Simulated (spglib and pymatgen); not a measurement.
## K₂YF₅ in Pnma

Space group Pnma (No. 62); a = 10.7012 Å, b = 7.2393 Å, c = 6.5457 Å, α = 90.00°, β = 90.00°, γ = 90.00°

```csv
atom,site,symmetry,x,y,z
K,8d,1,0.1710,0.0029,0.4652
Y,4c,.m.,0.0030,0.2500,0.9347
F,8d,1,0.4235,0.0351,0.3511
F,4c,.m.,0.1683,0.2500,0.1313
F,4c,.m.,0.0124,0.2500,0.6009
F,4c,.m.,0.1941,0.7500,0.1632
```

Expand the sites to the full conventional cell.

32 atoms, in fractional coordinates:

```json
[
 {"atom": "K", "x": "0.1710", "y": "0.0029", "z": "0.4652"},
 {"atom": "K", "x": "0.1710", "y": "0.4971", "z": "0.4652"},
 {"atom": "K", "x": "0.3290", "y": "0.5029", "z": "0.9652"},
 {"atom": "K", "x": "0.3290", "y": "0.9971", "z": "0.9652"},
 {"atom": "K", "x": "0.6710", "y": "0.0029", "z": "0.0348"},
 {"atom": "K", "x": "0.6710", "y": "0.4971", "z": "0.0348"},
 {"atom": "K", "x": "0.8290", "y": "0.5029", "z": "0.5348"},
 {"atom": "K", "x": "0.8290", "y": "0.9971", "z": "0.5348"},
 {"atom": "Y", "x": "0.0030", "y": "0.2500", "z": "0.9347"},
 {"atom": "Y", "x": "0.4970", "y": "0.7500", "z": "0.4347"},
 {"atom": "Y", "x": "0.5030", "y": "0.2500", "z": "0.5653"},
 {"atom": "Y", "x": "0.9970", "y": "0.7500", "z": "0.0653"},
 {"atom": "F", "x": "0.0765", "y": "0.5351", "z": "0.8511"},
 {"atom": "F", "x": "0.0765", "y": "0.9649", "z": "0.8511"},
 {"atom": "F", "x": "0.4235", "y": "0.0351", "z": "0.3511"},
 {"atom": "F", "x": "0.4235", "y": "0.4649", "z": "0.3511"},
 {"atom": "F", "x": "0.5765", "y": "0.5351", "z": "0.6489"},
 {"atom": "F", "x": "0.5765", "y": "0.9649", "z": "0.6489"},
 {"atom": "F", "x": "0.9235", "y": "0.0351", "z": "0.1489"},
 {"atom": "F", "x": "0.9235", "y": "0.4649", "z": "0.1489"},
 {"atom": "F", "x": "0.1683", "y": "0.2500", "z": "0.1313"},
 {"atom": "F", "x": "0.3317", "y": "0.7500", "z": "0.6313"},
 {"atom": "F", "x": "0.6683", "y": "0.2500", "z": "0.3687"},
 {"atom": "F", "x": "0.8317", "y": "0.7500", "z": "0.8687"},
 {"atom": "F", "x": "0.0124", "y": "0.2500", "z": "0.6009"},
 {"atom": "F", "x": "0.4876", "y": "0.7500", "z": "0.1009"},
 {"atom": "F", "x": "0.5124", "y": "0.2500", "z": "0.8991"},
 {"atom": "F", "x": "0.9876", "y": "0.7500", "z": "0.3991"},
 {"atom": "F", "x": "0.1941", "y": "0.7500", "z": "0.1632"},
 {"atom": "F", "x": "0.3059", "y": "0.2500", "z": "0.6632"},
 {"atom": "F", "x": "0.6941", "y": "0.7500", "z": "0.3368"},
 {"atom": "F", "x": "0.8059", "y": "0.2500", "z": "0.8368"}
]
```

Structure: Materials Project mp-17077, relaxed with DFT. Worked out with spglib and pymatgen to 0.01 Å.
